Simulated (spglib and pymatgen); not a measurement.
Space group F-43m (No. 216); a = b = c = 8.403 Å, α = β = γ = 90.00°

```json
[
 {"atom": "Ba", "site": "4d", "symmetry": "-43m", "x": "0.7500", "y": "0.7500", "z": "0.7500"},
 {"atom": "Sr", "site": "4c", "symmetry": "-43m", "x": "0.2500", "y": "0.2500", "z": "0.2500"},
 {"atom": "Zr", "site": "4b", "symmetry": "-43m", "x": "0.5000", "y": "0.5000", "z": "0.5000"},
 {"atom": "Hf", "site": "4a", "symmetry": "-43m", "x": "0.0000", "y": "0.0000", "z": "0.0000"},
 {"atom": "O", "site": "24f", "symmetry": "2.mm", "x": "0.0000", "y": "0.0000", "z": "0.2482"}
]
```

Q: Expand the sites to the full conventional cell.

A: 40 atoms, in fractional coordinates:

```tsv
atom	x	y	z
Ba	0.2500	0.2500	0.7500
Ba	0.2500	0.7500	0.2500
Ba	0.7500	0.2500	0.2500
Ba	0.7500	0.7500	0.7500
Sr	0.2500	0.2500	0.2500
Sr	0.2500	0.7500	0.7500
Sr	0.7500	0.2500	0.7500
Sr	0.7500	0.7500	0.2500
Zr	0.0000	0.0000	0.5000
Zr	0.0000	0.5000	0.0000
Zr	0.5000	0.0000	0.0000
Zr	0.5000	0.5000	0.5000
Hf	0.0000	0.0000	0.0000
Hf	0.0000	0.5000	0.5000
Hf	0.5000	0.0000	0.5000
Hf	0.5000	0.5000	0.0000
O	0.0000	0.0000	0.2482
O	0.0000	0.0000	0.7518
O	0.0000	0.2482	0.0000
O	0.0000	0.2518	0.5000
O	0.0000	0.5000	0.2518
O	0.0000	0.5000	0.7482
O	0.0000	0.7482	0.5000
O	0.0000	0.7518	0.0000
O	0.2482	0.0000	0.0000
O	0.2482	0.5000	0.5000
O	0.2518	0.0000	0.5000
O	0.2518	0.5000	0.0000
O	0.5000	0.0000	0.2518
O	0.5000	0.0000	0.7482
O	0.5000	0.2482	0.5000
O	0.5000	0.2518	0.0000
O	0.5000	0.5000	0.2482
O	0.5000	0.5000	0.7518
O	0.5000	0.7482	0.0000
O	0.5000	0.7518	0.5000
O	0.7482	0.0000	0.5000
O	0.7482	0.5000	0.0000
O	0.7518	0.0000	0.0000
O	0.7518	0.5000	0.5000
```

Coordinates from mp-1520485 of the Materials Project (computed, not measured). Analysis: spglib and pymatgen, 0.01 Å.
